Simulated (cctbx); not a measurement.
**Resonant diffraction in TiGaO3**

Space group Pna2_1 (no. 33), a = 5.0370 Å, b = 8.4720 Å, c = 9.1260 Å, α = 90.00°, β = 90.00°, γ = 90.00°.

```csv
atom,mult.,x,y,z,Ueq (Å²)
Ga1,4,0.8245,0.5339,0.2990,0.0269
Ga2,4,0.8116,0.8466,0.0820,0.0347
Ti1,4,0.8234,0.8452,0.5024,0.0286
Ti2,4,0.8224,0.1589,0.3028,0.0246
O1,4,0.9929,0.6735,0.4337,0.0223
O2,4,0.9917,0.9860,0.9334,0.0493
O3,4,0.9795,0.3283,0.4248,0.0340
O4,4,0.8354,0.1754,0.6761,0.0176
O5,4,0.8473,0.8378,0.7054,0.0380
O6,4,0.8458,0.5120,0.7075,0.0302
```

The model is made up (kin elements in a known structure type, no relaxation), so it says nothing on whether the phase exists.

Calculated with cctbx: free-atom f′ and f″ from the Sasaki tables, no fine structure; amplitudes in electrons.

How do |F(hkl)| and |F(−h−k−l)| change across the Ti K edge?

```text
E (eV)    f'(Ti)   f''           |F|0 2 0        |F|0 1 3        |F|1 2 0        |F|1 1 1
   4366   -2.01   0.56        4.1/   4.1    124.1/ 118.5     48.6/  48.6     48.1/  48.8
   4716   -2.82   0.49        5.6/   5.6    119.6/ 114.9     48.4/  48.4     50.2/  50.8
   4846   -3.54   0.46        7.5/   7.5    115.9/ 111.7     48.3/  48.3     52.3/  52.8
   4906   -4.27   0.45        9.6/   9.6    112.4/ 108.6     48.2/  48.2     54.5/  54.9
   4936   -5.02   0.45       11.8/  11.8    109.0/ 105.4     48.1/  48.1     56.8/  57.1
   4951   -5.73   0.45       13.9/  13.9    105.7/ 102.5     48.1/  48.1     58.9/  59.2
   4958   -6.38   0.44       15.9/  15.9    102.8/  99.9     48.0/  48.0     60.9/  61.2
   4962   -7.07   0.44       17.9/  17.9     99.9/  97.2     48.0/  48.0     63.0/  63.2
   4970   -7.47   4.00       20.7/  20.7     84.7/ 112.9     48.0/  48.0     65.5/  63.3
   4974   -6.55   4.00       18.2/  18.2     89.2/ 115.8     48.0/  48.0     62.8/  60.5
   4981   -5.78   3.99       16.1/  16.1     93.1/ 118.4     48.1/  48.1     60.4/  58.1
   4996   -5.00   3.96       14.1/  14.1     97.1/ 121.1     48.1/  48.1     58.1/  55.7
   5026   -4.12   3.92       11.9/  11.9    101.7/ 124.2     48.1/  48.1     55.4/  52.9
   5116   -2.99   3.79        9.5/   9.5    107.8/ 128.1     48.1/  48.1     51.8/  49.4
   5366   -1.81   3.50        7.5/   7.5    114.4/ 131.8     48.1/  48.1     48.0/  45.6
```

The edge is at 4966 eV. f′ of Ti falls from -3.5 e at 4846 eV to -7.1 e at 4 eV below it, and f″ steps from 0.44 to 4.00 e across it. Over that approach |F| changes by +139 % (0 2 0), -14 % (0 1 3), -1 % (1 2 0) and +20 % (1 1 1): a reflection falls where Ti scatters in phase with the total and rises where it scatters against it; it hardly moves where the Ti term is small or cancels by symmetry or lies in quadrature to the total. The f″ term interferes with the normal scattering with opposite sign for the two Friedel mates. The largest Friedel difference in the scan is 28.5 % of the mean (0 1 3, at 4970 eV).

Measured cost: 0.53 s on 1 thread of Arm Neoverse N1, shared host (cctbx, resonant scattering, TiGaO3).

[Logs are printed without paths, hosts, clocks, repeated set-up lines and the standing remarks that a program may print on its own settings, such as how far it seeks lower states.]
